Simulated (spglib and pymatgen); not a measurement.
Given:

```yaml
crystal:
  lattice:
    - [-2.50102, 2.50102, 17.88875]
    - [2.50102, -2.50102, 17.88875]
    - [2.50102, 2.50102, -17.88875]
  atoms:
    - { symbol: Ba, position: [0.43150, 0.43150, 0.00000] }
    - { symbol: Ba, position: [0.56850, 0.56850, 0.00000] }
    - { symbol: Ba, position: [0.29970, 0.29970, 0.00000] }
    - { symbol: Ba, position: [0.70030, 0.70030, 0.00000] }
    - { symbol: Hf, position: [0.00000, 0.00000, 0.00000] }
    - { symbol: Hf, position: [0.85750, 0.85750, 0.00000] }
    - { symbol: Hf, position: [0.14250, 0.14250, 0.00000] }
    - { symbol: S, position: [0.92950, 0.92950, 0.00000] }
    - { symbol: S, position: [0.07050, 0.07050, 0.00000] }
    - { symbol: S, position: [0.78780, 0.78780, 0.00000] }
    - { symbol: S, position: [0.21220, 0.21220, 0.00000] }
    - { symbol: S, position: [0.50000, 0.00000, 0.50000] }
    - { symbol: S, position: [0.00000, 0.50000, 0.50000] }
    - { symbol: S, position: [0.36070, 0.86070, 0.50000] }
    - { symbol: S, position: [0.63930, 0.13930, 0.50000] }
    - { symbol: S, position: [0.86070, 0.36070, 0.50000] }
    - { symbol: S, position: [0.13930, 0.63930, 0.50000] }
```

Task: Reduce this cell to its standard setting and name the space group.

Result: Tetragonal, point group 4/mmm, Pearson symbol tI34; the primitive cell holds 17 atoms. Sites, in one of the equivalent choices of origin:

Space group I4/mmm (No. 139); a = b = 5.0020 Å, c = 35.7775 Å, α = β = γ = 90.00°

```csv
atom,site,symmetry,x,y,z
Ba,4e,4mm,0.0000,0.0000,0.4315
Ba,4e,4mm,0.0000,0.0000,0.2997
Hf,2a,4/mmm,0.0000,0.0000,0.0000
Hf,4e,4mm,0.0000,0.0000,0.1425
S,4e,4mm,0.0000,0.0000,0.0705
S,4e,4mm,0.0000,0.0000,0.2122
S,4c,mmm.,0.0000,0.5000,0.0000
S,8g,2mm.,0.0000,0.5000,0.1393
```

The structure is the DFT-relaxed one (GGA, GGA+U or r2SCAN) of Materials Project entry mp-1189858. Worked out with spglib and pymatgen to 0.01 Å.
